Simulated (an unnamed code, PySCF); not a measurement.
Isomers of C2H2Cl2: 1 is C(=C/Cl)/Cl, 2 is C=C(Cl)Cl; one conformer of each (the lowest of an xTB search), B3LYP-D3(BJ)/def2-TZVP minima.
Isomer 1 (charge 0, multiplicity 1, Z-matrix in Å and degrees):
```
C
C 1 1.3247
H 2 1.0801 1 120.58
H 1 1.0801 2 120.58 3 0.00
Cl 1 1.7206 4 114.38 2 180.00
Cl 2 1.7206 3 114.38 1 -180.00
```
Isomer 2 (charge 0, multiplicity 1, Z-matrix in Å and degrees):
```
C
C 1 1.3223
H 2 1.0797 1 120.43
H 2 1.0797 3 119.15 1 180.00
Cl 1 1.7316 2 122.87 3 180.00
Cl 1 1.7316 2 122.87 3 0.00
```

No zero-point or thermal terms.

Correlated levels freeze the cores. CBS(a, b) extrapolates the correlation energy as X⁻³ and adds the Hartree–Fock energy of set b. Rows in 6-31G* carry no dispersion term and start afresh at each structure (6-31G* with six Cartesian d functions).

The values were computed with the unnamed code (Gaussian orbitals); PySCF for 6-31G* rows, the dispersion terms.

| level | electronic energy of isomer 2 less that of isomer 1 (eV) |
|---|---|
| HF/6-31G* | 0.109 |
| HF/cc-pV(Q+d)Z | 0.093 |
| revPBE/def2-TZVPP | 0.056 |
| r2SCAN-D4/def2-TZVPP | 0.051 |
| PBE0-D3(BJ)/def2-TZVPP | 0.066 |
| B2PLYP/def2-TZVPP | 0.058 |
| MP2/cc-pV(Q+d)Z | (withheld) |
| CCSD/cc-pV(D+d)Z | 0.059 |
| CCSD(T)/CBS(cc-pV(T+d)Z, cc-pV(Q+d)Z) | 0.053 |

### Question
Complete the blanks.

### Answer

- MP2/cc-pV(Q+d)Z, electronic energy of isomer 2 less that of isomer 1 (eV): 0.042

The unnamed code is a first-principles code.
